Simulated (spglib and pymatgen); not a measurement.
## TlCr$_{3}$Se$_{5}$ in C2/m

```cif
data_Cr12Se20Tl4
_chemical_formula_sum 'Cr12 Tl4 Se20'
_space_group_name_H-M_alt 'C2/m'
_space_group_IT_number 12
_space_group_name_Hall '-C 2y'
_cell_length_a 20.37169
_cell_length_b 3.70914
_cell_length_c 12.73382
_cell_angle_alpha 90.000
_cell_angle_beta 122.396
_cell_angle_gamma 90.000
loop_
_atom_site_label
_atom_site_type_symbol
_atom_site_symmetry_multiplicity
_atom_site_Wyckoff_symbol
_atom_site_fract_x
_atom_site_fract_y
_atom_site_fract_z
_atom_site_occupancy
Cr1 Cr 2 b 0.00000 0.50000 0.00000 1
Cr2 Cr 2 d 0.00000 0.50000 0.50000 1
Cr3 Cr 4 i 0.16440 0.00000 0.38820 1
Cr4 Cr 4 i 0.01490 0.00000 0.77210 1
Tl1 Tl 4 i 0.26070 0.00000 0.17200 1
Se1 Se 4 i 0.07860 0.00000 0.15060 1
Se2 Se 4 i 0.40870 0.00000 0.08130 1
Se3 Se 4 i 0.07660 0.50000 0.39350 1
Se4 Se 4 i 0.25430 0.00000 0.61990 1
Se5 Se 4 i 0.08140 0.00000 0.65380 1
```

**Question.** How many optical modes are there at Γ, of which symmetry, and which show in IR and Raman spectra?

**Answer.** Point group 2/m, 18 atoms in the primitive cell, 54 modes. Γ = 16Ag + 8Bg + 10Au + 20Bu. Acoustic: Au + 2Bu. IR active: 9Au + 18Bu. Raman active: 16Ag + 8Bg. Silent: none. (Labels as in phonopy's character tables, standard setting.)

**Question.** Can this crystal be polar, piezoelectric or chiral, and how many independent tensor components has it?

**Answer.** 
```
Item                                                                                                        Result
------------------------  ----------------------------------------------------------------------------------------
Point group                                                                                                    2/m
Centre of inversion                                                                                            yes
Chiral (Sohncke) group                                                                                          no
Spontaneous polarisation                                                                                 forbidden
Dielectric tensor                                                       4 independent; non-zero ε11, ε22, ε33, ε13
Piezoelectric tensor                                                                                      all zero
Elastic tensor            13 independent; non-zero C11, C12, C13, C15, C22, C23, C25, C33, C35, C44, C46, C55, C66
```

(Cartesian frame: b along y, a along x; Voigt indices.)

The structure is the DFT-relaxed one (GGA, GGA+U or r2SCAN) of Materials Project entry mp-1190043. Analysis: spglib and pymatgen, 0.01 Å.
